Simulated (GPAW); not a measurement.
## A self-consistent single point of ZrAg2 (P1, 3 atoms in the cell) with GPAW

Method of the run: LDA (Perdew-Wang 92), GPAW PAW datasets LDA (gpaw-data 1.0.1) (plane waves; GPAW).

The input file:

```python
from ase import Atoms
from ase.units import GPa
from gpaw import GPAW, PW

atoms = Atoms(['Zr', 'Ag', 'Ag'],
              cell=[[-1.771670, 1.771670, 4.504920],
                    [1.771670, -1.771670, 4.504920],
                    [1.771670, 1.771670, -4.504920]],
              positions=[[0.021790, -0.072275, -0.019033],
                         [0.028545, 0.018000, 6.018780],
                         [-0.050335, 0.054275, 3.010093]],
              pbc=True)

calc = GPAW(mode=PW(600),
            xc='LDA',
            kpts={'size': (6, 6, 7), 'gamma': True},
            occupations={'name': 'methfessel-paxton', 'width': 0.1, 'order': 0},
            nbands=-7,
            convergence={'density': 1e-05, 'energy': 1e-05},
            symmetry={'symmorphic': False, 'tolerance': 0.0005},
            maxiter=100)

atoms.calc = calc

energy = atoms.get_potential_energy()
print('Energy (eV):', round(energy, 6))
forces = atoms.get_forces()
print('Forces (eV/Ang):')
print(forces.round(5))
stress = atoms.get_stress()
print('Stress (GPa, Voigt):', (stress / GPa).round(4))
```

Output, abridged:

```
Input parameters:
  convergence: {density: 1e-05,
                energy: 1e-05}
  kpts: {gamma: True,
         size: (6, 6, 7)}
  maxiter: 100
  mode: {ecut: 600.0,
         name: pw}
  nbands: -7
  occupations: {name: methfessel-paxton,
                order: 0,
                width: 0.1}
  symmetry: {symmorphic: False,
             tolerance: 0.0005}

species:
  Zr:
    name: Zirconium
    Z: 40.0
    valence: 12
    core: 28
    charge: 0.0
    file: Zr.LDA.gz

    # Using partial waves for Zr as LCAO basis

  Ag:
    name: Silver
    Z: 47.0
    valence: 17
    core: 30
    charge: 0.0
    file: Ag.LDA.gz

    # Using partial waves for Ag as LCAO basis

Reference energy: -386715.627203  # eV

Spin-paired calculation

Convergence criteria:
 Maximum [total energy] change in last 3 cyles: 1e-05 eV / valence electron
 Maximum integral of absolute [dens]ity change: 1e-05 electrons / valence electron
 Maximum integral of absolute [eigenst]ate change: 4e-08 eV^2 / valence electron
 Maximum number of scf [iter]ations: 100

Symmetries present (total): 1
Symmetries with fractional translations: 0
252 k-points: 6 x 6 x 7 Monkhorst-Pack grid + [1/12,1/12,0.000000]
128 k-points in the irreducible part of the Brillouin zone
       k-points in crystal coordinates                weights
   0:     0.00000000    0.00000000    0.00000000          1/252
   1:     0.00000000    0.00000000    0.14285714          2/252
   2:     0.00000000    0.00000000    0.28571429          2/252
   [... 7 lines left out ...]
          ...
 127:     0.50000000    0.50000000    0.42857143          2/252

Wave functions: Plane wave expansion
  Cutoff energy: 600.000 eV
  Number of coefficients (min, max): 1852, 1902
  Pulay-stress correction: 0.000000 eV/Ang^3 (de/decut=0.000000)

Occupation numbers: Methfessel-Paxton:
  width: 0.1000  # eV
  order: 0

Eigensolver

Densities:
  Coarse grid: 30*30*30 grid
  Fine grid: 60*60*60 grid
  Total Charge: 0.000000

Density mixing:
  Method: separate
  Backend: pulay
  Linear mixing parameter: 0.05
  old densities: 5
  Damping of long wavelength oscillations: 50

Hamiltonian:
  XC and Coulomb potentials evaluated on a 60*60*60 grid
  External potential:
    NoExternalPotential

Number of atoms: 3
Number of atomic orbitals: 37
Number of bands in calculation: 30
Number of valence electrons: 46
Bands to converge: occupied

Density initialized from atomic densities
  30 bands from LCAO basis set

Atomic positions and initial magnetic moments

Positions:
   0 Zr     0.021790   -0.072275   -0.019033    ( 0.0000,  0.0000,  0.0000)
   1 Ag     0.028545    0.018000    6.018780    ( 0.0000,  0.0000,  0.0000)
   2 Ag    -0.050335    0.054275    3.010093    ( 0.0000,  0.0000,  0.0000)

Unit cell:
           periodic     x           y           z      points  spacing
  1. axis:    yes   -1.771670    1.771670    4.504920    30     0.1099
  2. axis:    yes    1.771670   -1.771670    4.504920    30     0.1099
  3. axis:    yes    1.771670    1.771670   -4.504920    30     0.0835

  Lengths:   5.154797   5.154797   5.154797
  Angles:  139.795881 139.795881  58.163355

Effective grid spacing dv^(1/3) = 0.1280

     iter     time        total  log10-change:
                         energy   eigst   dens
iter:   1 --:--:--   -18.408276
iter:   2 --:--:--   -17.719352   -0.99  -1.35
iter:   3 --:--:--   -16.530863   -1.09  -1.41
iter:   4 --:--:--   -16.446183   -2.35  -1.69
iter:   5 --:--:--   -16.371167   -1.79  -1.83
iter:   6 --:--:--   -16.350123   -3.20  -2.32
iter:   7 --:--:--   -16.338151   -3.38  -2.50
iter:   8 --:--:--   -16.339325   -3.65  -2.83
iter:   9 --:--:--   -16.336617   -3.70  -2.92
iter:  10 --:--:--   -16.336531   -5.19  -3.53
iter:  11 --:--:--   -16.336529c  -6.39  -3.68
iter:  12 --:--:--   -16.336537c  -5.48  -3.71
iter:  13 --:--:--   -16.336534c  -6.64  -4.16
iter:  14 --:--:--   -16.336534c  -7.89c -4.44
iter:  15 --:--:--   -16.336534c  -7.81c -4.47
iter:  16 --:--:--   -16.336532c  -7.75c -4.52
iter:  17 --:--:--   -16.336531c  -8.05c -4.56
iter:  18 --:--:--   -16.336531c  -8.11c -4.61
iter:  19 --:--:--   -16.336531c  -7.72c -4.66
iter:  20 --:--:--   -16.336531c  -8.21c -4.74
iter:  21 --:--:--   -16.336531c  -9.38c -5.13c

Converged after 21 iterations.

Dipole moment: (-1.050774, 1.144682, 1.798505) |e|*Ang

Energy contributions relative to reference atoms: (reference = -386715.627203)

Kinetic:        -15.667908
Potential:      +10.224042
External:        +0.000000
XC:             -11.652106
Entropy (-ST):   -0.009105
Local:           +0.763993
SIC:             +0.000000
--------------------------
Free energy:    -16.341083
Extrapolated:   -16.336531

Showing only first 2 kpts
 Kpt  Band  Eigenvalues  Occupancy
  0    21      7.20171    2.00000
  0    22      8.87261    1.99651
  0    23      9.72533    0.00000
  0    24      9.75045    0.00000

  1    21      7.61864    2.00000
  1    22      9.12282    0.53699
  1    23      9.20490    0.07538
  1    24      9.48580    0.00000

Fermi level: 9.07916

No gap
No difference between direct/indirect transitions
Energy (eV): -16.336531

Forces in eV/Ang:
  0 Zr   -0.15631    0.47805    0.22621
  1 Ag   -0.13420   -0.12821    0.27032
  2 Ag    0.29048   -0.34975   -0.49648

Stress tensor:
     0.038878     0.002106     0.000395
     0.002106     0.040615    -0.001161
     0.000395    -0.001161     0.052461
Stress (GPa, Voigt): [ 6.229   6.5073  8.4052 -0.186   0.0633  0.3374]
```

The run converged in 21 iterations. GPAW prints stress with tension positive.

The starting cell comes from a database of computed structures (which also holds hypothetical and non-ambient phases and stackings), without a prior relaxation at this level. Its atoms were displaced at random from the sites of space group no. 139. With a pressure of about -7 GPa the cell is away from its equilibrium volume at this level.

Cost on one core of a shared machine: roughly 10 min.
